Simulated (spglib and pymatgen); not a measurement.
Space group Cmmm (No. 65); a = 5.010 Å, b = 8.093 Å, c = 3.911 Å, α = β = γ = 90.00°

```
atom  site  symmetry       x       y       z
----  ----  --------  ------  ------  ------
Dy      2a       mmm  0.0000  0.0000  0.0000
Si      2c       mmm  0.0000  0.5000  0.5000
Ni      4i       m2m  0.0000  0.3409  0.0000
Ni      4f     ..2/m  0.2500  0.2500  0.5000
```

Task: Do the factor-group analysis of the Γ-point phonons.

Result: Point group mmm, 6 atoms in the primitive cell, 18 modes. Γ = Ag + B1g + B3g + Au + 4B1u + 5B2u + 5B3u. Acoustic: B1u + B2u + B3u. IR active: 3B1u + 4B2u + 4B3u. Raman active: Ag + B1g + B3g. Silent: Au. (Labels as in phonopy's character tables, standard setting.)

Structure: Materials Project mp-1077126, relaxed with DFT. Analysis: spglib and pymatgen, 0.01 Å.
